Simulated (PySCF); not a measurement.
Gas-phase reaction: 6 CHF ⇌ CF4 + 2 CF + C3H6 (cyclic)

Method: PySCF energies plus ideal-gas RRHO corrections (1 bar). † marks an energy on the PBE0/def2-TZVP geometry and frequencies; other levels use their own. MP2 and CCSD(T) freeze the core. 6-31G* has spherical d functions here. Open shells (unrestricted): CF (multiplicity 2, electronic degeneracy 4); the rest are closed-shell singlets. Spin-orbit splitting is ignored; it lowers the true energy and changes the entropy of CF. B3LYP is the form with VWN-RPA correlation. CHF: computed as isolated molecules; such fragments, hydroxides, amides, oligomers or adducts are transient or little studied in the gas. MP2 isn't extrapolated to the basis-set limit; its ΔH°(298 K) is -1432.5 kJ in def2-SVP and -1376.8 kJ in def2-TZVPP. CCSD(T) isn't extrapolated to the basis-set limit; its ΔH°(298 K) is -1313.3 kJ in def2-SVP and -1264.3 kJ in def2-TZVPP. The harmonic model lacks anharmonicity and excited electronic states, which grow with temperature; levels with a mode under 35 cm⁻¹ are left out.

ΔH° and ΔS° at 298 K: B3LYP/6-31G* -1328 kJ, -415 J/K; BLYP/def2-TZVP† -1194 kJ, -415 J/K; CCSD(T)/def2-TZVPP† -1264 kJ, -415 J/K; MP2/def2-SVP† -1432 kJ, -415 J/K.

With the heat capacities included, give log10 K (1 bar) at 1000, 1200, 1600, 1800, 2000 K from B3LYP/6-31G*, BLYP/def2-TZVP†, CCSD(T)/def2-TZVPP†, MP2/def2-SVP†.


```json
[
 {"T (K)": "1000", "B3LYP/6-31G*": "47.6", "BLYP/def2-TZVP†": "40.6", "CCSD(T)/def2-TZVPP†": "44.3", "MP2/def2-SVP†": "53.0"},
 {"T (K)": "1200", "B3LYP/6-31G*": "36.1", "BLYP/def2-TZVP†": "30.3", "CCSD(T)/def2-TZVPP†": "33.3", "MP2/def2-SVP†": "40.7"},
 {"T (K)": "1600", "B3LYP/6-31G*": "21.8", "BLYP/def2-TZVP†": "17.5", "CCSD(T)/def2-TZVPP†": "19.8", "MP2/def2-SVP†": "25.3"},
 {"T (K)": "1800", "B3LYP/6-31G*": "17.1", "BLYP/def2-TZVP†": "13.2", "CCSD(T)/def2-TZVPP†": "15.3", "MP2/def2-SVP†": "20.2"},
 {"T (K)": "2000", "B3LYP/6-31G*": "13.4", "BLYP/def2-TZVP†": "9.9", "CCSD(T)/def2-TZVPP†": "11.7", "MP2/def2-SVP†": "16.1"}
]
```
